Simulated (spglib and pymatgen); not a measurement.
# Ti2O: a form to analyse

```yaml
crystal:
  lattice:
    - [2.95408, 0.00000, 0.00000]
    - [-1.47704, 2.55831, 0.00000]
    - [0.00000, 0.00000, 4.82234]
  atoms:
    - { symbol: Ti, position: [0.33333, 0.66667, 0.73005] }
    - { symbol: Ti, position: [0.66667, 0.33333, 0.26995] }
    - { symbol: O, position: [0.00000, 0.00000, 0.00000] }
```

**Question.** Convert this structure to an XYZ file.

**Answer.** 
```xyz
3
Lattice="2.9541 0.0000 0.0000 -1.4770 2.5583 0.0000 0.0000 0.0000 4.8223" Properties=species:S:1:pos:R:3 pbc="T T T"
Ti     0.0000     1.7055     3.5205
Ti     1.4770     0.8528     1.3018
O      0.0000     0.0000     0.0000
```

Structure: Materials Project mp-1215, relaxed with DFT. Worked out with spglib and pymatgen to 0.01 Å.
